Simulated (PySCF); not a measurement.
Be₃. Atoms are numbered in the order given.

```xyz
3

Be    -1.2628     0.0000     0.0000
Be     0.6314    -1.0936     0.0000
Be     0.6314     1.0936     0.0000
```
Charge 0, spin multiplicity 1.

The structure is a stationary point at B3LYP-D3(BJ)/def2-TZVPD.

Level of theory: ωB97X/def2-TZVPD in PySCF.

Isolated molecule, no solvent.

```json
{
  "total_energy": "-44.02405 hartree",
  "point_group": "D3h",
  "highest_occupied_level": "-7.28 eV",
  "lowest_empty_level": "-0.90 eV",
  "orbital_gap": "6.39 eV",
  "dipole_moment": "0.00 D",
  "quadrupole, principal values (traceless, Buckingham form, about the centre of nuclear charge)": "-1.12, -1.11, 2.23 D·Å",
  "mean_static_polarisability": "137.8 bohr³ (20.42 Å³)",
  "polarisability_principal_values": "74.4, 169.5, 169.5 bohr³"
}
```
